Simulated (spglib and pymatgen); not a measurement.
Space group Fm-3m (No. 225); a = 10.514 Å, b = 10.514 Å, c = 10.514 Å, α = 90.00°, β = 90.00°, γ = 90.00°

```tsv
atom	site	symmetry	x	y	z
Nb	8c	-43m	0.2500	0.2500	0.2500
Nb	4a	m-3m	0.0000	0.0000	0.0000
Ni	32f	.3m	0.3845	0.3845	0.3845
Ni	48h	m.m2	0.0000	0.1720	0.1720
B	24e	4m.m	0.0000	0.0000	0.2672
```

### Question
List the spots of the zero-order Laue zone for the beam along [111].

### Answer
one of each Friedel pair, out to 0.54 1/Å (kinematic intensities, thin crystal, no double diffraction; above 0.5 % of the strongest):

```
hkl      g (1/Å)  d (Å)  I (%)
-------  -------  -----  -----
2 0 -2     0.269  3.717    0.9
2 -2 0     0.269  3.717    0.9
0 2 -2     0.269  3.717    0.9
4 -2 -2    0.466  2.146     41
2 2 -4     0.466  2.146     41
2 -4 2     0.466  2.146     41
4 0 -4     0.538  1.859    100
4 -4 0     0.538  1.859    100
0 4 -4     0.538  1.859    100
```

Coordinates from mp-1210153 of the Materials Project (computed, not measured). (spglib and pymatgen; tolerance 0.01 Å.)
